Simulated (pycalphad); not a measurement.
CALPHAD calculation (pycalphad, COST 507 light-alloy database (1999)), 1 atm. These are 1990s assessments: newer ones move some temperatures and phases. Amounts are mole fractions of atoms.

**Question.** Give the equilibrium state of Cu-6.45Mg (at.%) at 600 K.

**Answer.** fcc, fraction 0.868, with 2.4 Mg at.%; LAVES_C15, fraction 0.132, with 32.9 Mg at.%.

**Question.** Give the equilibrium state of Cu-6.45Mg (at.%) at 1150 K.

**Answer.** fcc, fraction 0.642, with 2.6 Mg at.%; liquid, fraction 0.358, with 13.3 Mg at.%.

Database names, with the compositions (at.%) that they take in these runs: LAVES_C15: Cu 67-69 Mg 31-33.
